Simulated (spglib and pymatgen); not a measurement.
Ti4O7: triclinic, a = 5.5941 Å, b = 6.9128 Å, c = 7.1227 Å, α = 64.27°, β = 71.19°, γ = 75.31°.

Question: Compute d for (-1 -1 2) and (0 3 -2) and their interplanar angle.

Answer: d(-1 -1 2) = 2.096 Å, d(0 3 -2) = 1.475 Å, angle between normals 144.9°; both lie in the zone [-4 -2 -3].

Question: Give the spacings of the planes (-2 1 1) and (112) and the angle between them.

Answer: d(-2 1 1) = 2.115 Å, d(112) = 3.377 Å, angle between normals 89.3°; both lie in the zone [1 5 -3].

Question: Compute d for (322) and (130) and their interplanar angle.

Answer: d(322) = 1.779 Å, d(130) = 2.009 Å, angle between normals 58.5°; both lie in the zone [-6 2 7].

The structure is the DFT-relaxed one (GGA, GGA+U or r2SCAN) of Materials Project entry mp-12205. By spglib and pymatgen, symprec 0.01 Å.
